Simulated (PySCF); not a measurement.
Gas-phase reaction: N + Si + 5 H ⇌ H₃SiNH₂

Energies from PySCF (xtb for GFN2), thermal terms from the rigid-rotor harmonic-oscillator model, ideal gas at 1 bar. † marks an energy on the PBE0/def2-TZVP geometry and frequencies; other levels use their own. MP2 and CCSD(T) freeze the core. Open shells (unrestricted): N (multiplicity 4), Si (multiplicity 3, electronic degeneracy 9), H (multiplicity 2); the rest are closed-shell singlets. GFN2 has no spin-polarisation term. Spin-orbit splitting is ignored; it lowers the true energy and changes the entropy of Si. H₃SiNH₂: computed as isolated molecules; such fragments, hydroxides, amides, oligomers or adducts are transient or little studied in the gas. MP2 isn't extrapolated to the basis-set limit; its ΔH°(298 K) is -1880.5 kJ in def2-SVP and -1995.6 kJ in def2-TZVPP. CCSD(T) isn't extrapolated to the basis-set limit; its ΔH°(298 K) is -1897.3 kJ in def2-SVP and -2006.3 kJ in def2-TZVPP. The harmonic model lacks anharmonicity and excited electronic states, which grow with temperature; levels with a mode under 35 cm⁻¹ are left out. Internal rotation in H₃SiNH₂ is treated as a harmonic vibration of one conformer, which makes the entropy rough.

ΔH° and ΔS° at 298 K: CCSD(T)/def2-TZVPP† -2006 kJ, -631 J/K; GFN2-xTB -2709 kJ, -632 J/K; MP2/def2-TZVPP† -1996 kJ, -631 J/K; PBE/def2-SVP -2028 kJ, -632 J/K; PBE/def2-TZVP† -2040 kJ, -631 J/K; PBE0/def2-QZVP† -2029 kJ, -631 J/K.

Task: With the heat capacities included, give log10 K (1 bar) at 500, 600, 1200, 1800, 2000 K from CCSD(T)/def2-TZVPP†, GFN2-xTB, MP2/def2-TZVPP†, PBE/def2-SVP, PBE/def2-TZVP†, PBE0/def2-QZVP†.

Result: 
```
T (K)  CCSD(T)/def2-TZVPP†  GFN2-xTB  MP2/def2-TZVPP†  PBE/def2-SVP  PBE/def2-TZVP†  PBE0/def2-QZVP†
-----  -------------------  --------  ---------------  ------------  --------------  ---------------
500                  176.2     249.6            175.1         178.4           179.7            178.5
600                  141.0     202.1            140.0         142.8           143.9            142.9
1200                  52.4      83.1             52.0          53.4            53.9             53.4
1800                  22.7      43.2             22.4          23.4            23.7             23.4
2000                  16.8      35.2             16.5          17.4            17.7             17.4
```
